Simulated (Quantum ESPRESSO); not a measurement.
```yaml
crystal:
  lattice:
    - [4.86504, 0.00000, 0.00000]
    - [-2.43252, 4.21325, 0.00000]
    - [0.00000, 0.00000, 5.33234]
  atoms:
    - { symbol: Be, position: [0.00000, 0.50000, 0.66667] }
    - { symbol: Be, position: [0.50000, 0.00000, 0.00000] }
    - { symbol: Be, position: [0.50000, 0.50000, 0.33333] }
    - { symbol: F, position: [0.79063, 0.58126, 0.50000] }
    - { symbol: F, position: [0.20937, 0.79063, 0.83333] }
    - { symbol: F, position: [0.41874, 0.20937, 0.16667] }
    - { symbol: F, position: [0.20937, 0.41874, 0.50000] }
    - { symbol: F, position: [0.79063, 0.20937, 0.83333] }
    - { symbol: F, position: [0.58126, 0.79063, 0.16667] }
```
Geometry: a computed entry of the Materials Project; it was not checked against measured cells. It is BeF2 in P6₂22; whether this form has been observed was not checked. Stability against distortions was not tested.

With PBE (a modified build of Quantum ESPRESSO; gradients by PAW reconstruction on its ground state; JTH PAW datasets, 22.5 Ha):

```
quantity        PBE
------------  -----
Vzz F (a.u.)  1.160
```

Cores are frozen. Against all-electron runs on small test molecules, this scheme's |Vzz| missed by −6 to +4 % (−29 % in KF) on F. The structure is static (0 K, no zero-point motion).

What does the LDA, on its own JTH datasets and the same geometry, give?


```
quantity        LDA  LDA − PBE
------------  -----  ---------
Vzz F (a.u.)  1.143     -0.016
```

As single numbers, gradients under 0.02 a.u. lie near what cutoff and mesh leave (some 0.003 a.u. in our sweeps).
